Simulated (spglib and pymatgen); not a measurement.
**KAl(MoO4)2 in P-3m1**

Space group P-3m1 (No. 164); a = 5.638 Å, b = 5.638 Å, c = 7.318 Å, α = 90.00°, β = 90.00°, γ = 120.00°

```csv
atom,site,symmetry,x,y,z
K,1b,-3m.,0.0000,0.0000,0.5000
Al,1a,-3m.,0.0000,0.0000,0.0000
Mo,2d,3m.,0.6667,0.3333,0.2297
O,6i,.m.,0.3141,0.1571,0.1543
O,2d,3m.,0.6667,0.3333,0.4689
```

Q: Do the factor-group analysis of the Γ-point phonons.

A: Point group -3m, 12 atoms in the primitive cell, 36 modes. Γ = 4A1g + A2g + 5Eg + A1u + 6A2u + 7Eu. Acoustic: A2u + Eu. IR active: 5A2u + 6Eu. Raman active: 4A1g + 5Eg. Silent: A2g + A1u. (Labels as in phonopy's character tables, standard setting.)

Q: State what symmetry allows for the dielectric, piezoelectric and elastic tensors.

A: 
```
Item                                                                                                  Result
------------------------  ----------------------------------------------------------------------------------
Point group                                                                                              -3m
Centre of inversion                                                                                      yes
Chiral (Sohncke) group                                                                                    no
Spontaneous polarisation                                                                           forbidden
Dielectric tensor                                                      2 independent; non-zero ε11, ε22, ε33
Piezoelectric tensor                                                                                all zero
Elastic tensor            6 independent; non-zero C11, C12, C13, C14, C22, C23, C24, C33, C44, C55, C56, C66
```

(Cartesian frame: a along x, b in the xy plane; Voigt indices.)

Coordinates from mp-19352 of the Materials Project (computed, not measured). Worked out with spglib and pymatgen to 0.01 Å.
